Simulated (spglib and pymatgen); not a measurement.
```
CELL_PARAMETERS angstrom
     -2.81202     2.81202     4.77813
      2.81202    -2.81202     4.77813
      2.81202     2.81202    -4.77813
ATOMIC_POSITIONS crystal
  Dy 0.00000 0.00000 0.00000
  Dy 0.75000 0.25000 0.50000
  Cu 0.87500 0.62500 0.25000
  Cu 0.37500 0.62500 0.25000
  Cu 0.37500 0.62500 0.75000
  Cu 0.37500 0.12500 0.75000
  O  0.40694 0.84334 0.14606
  O  0.59334 0.94728 0.93640
  O  0.69728 0.26088 0.85394
  O  0.01088 0.65694 0.06360
  O  0.34306 0.40666 0.35394
  O  0.15666 0.30272 0.56360
  O  0.05272 0.98912 0.64606
  O  0.73912 0.59306 0.43640
```

**Question.** Give it as an XYZ file.

**Answer.** 
```xyz
14
Lattice="-2.8120 2.8120 4.7781 2.8120 -2.8120 4.7781 2.8120 2.8120 -4.7781" Properties=species:S:1:pos:R:3 pbc="T T T"
Dy     0.0000     0.0000     0.0000
Dy     0.0000     2.8120     2.3891
Cu     0.0000     1.4060     5.9727
Cu     1.4060     0.0000     3.5836
Cu     2.8120     1.4060     1.1945
Cu     1.4060     2.8120    -1.1945
O      1.6379    -0.8164     5.2761
O      3.6285     1.6379     2.8870
O      1.1741     3.6285     0.4980
O      1.9956    -1.6379     2.8870
O      1.1741     0.8164     1.8911
O      1.9956     1.1741    -0.4980
O      4.4499    -0.8164     1.8911
O      0.8164     1.6379     4.2802
```

Coordinates from mp-9420 of the Materials Project (computed, not measured). Analysis: spglib and pymatgen, 0.01 Å.
